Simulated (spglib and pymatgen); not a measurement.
Simulated powder pattern, Co Kα, λ = 1.79026 Å (kinematic, ideal powder, no thermal factors, no anomalous dispersion; the 14 strongest lines at most, above 1 %, up to 2θ = 90°):

| 2θ (°) | I/Imax (%) |
|---|---|
| 3.50 | 100 |
| 7.01 | 5.6 |
| 14.05 | 6.6 |
| 36.82 | 2.0 |
| 36.99 | 1.1 |
| 42.84 | 3.0 |
| 44.85 | 3.9 |
| 52.14 | 1.5 |
| 54.94 | 2.6 |
| 66.32 | 1.4 |

Question: Pick the candidate that matches the pattern.
A) MoSeS, P-3m1 (No. 164), a = b = 3.2525 Å, c = 13.6173 Å, α = β = 90.00°, γ = 120.00°
B) MoSeS, P-3m1 (No. 164), a = b = 3.2500 Å, c = 35.8621 Å, α = β = 90.00°, γ = 120.00°
C) Mo3(Se2S)2, P3m1 (No. 156), a = b = 3.2732 Å, c = 29.2854 Å, α = β = 90.00°, γ = 120.00°

Answer: C, Mo3(Se2S)2, P3m1 (No. 156), a = b = 3.2732 Å, c = 29.2854 Å, α = β = 90.00°, γ = 120.00°

Other candidates: MoSeS, DFT-relaxed, Materials Project mp-1027492; MoSeS, DFT-relaxed, Materials Project mp-1221404.

The structure is the DFT-relaxed one (GGA, GGA+U or r2SCAN) of Materials Project entry mp-1025906. Analysis: spglib and pymatgen, 0.01 Å.
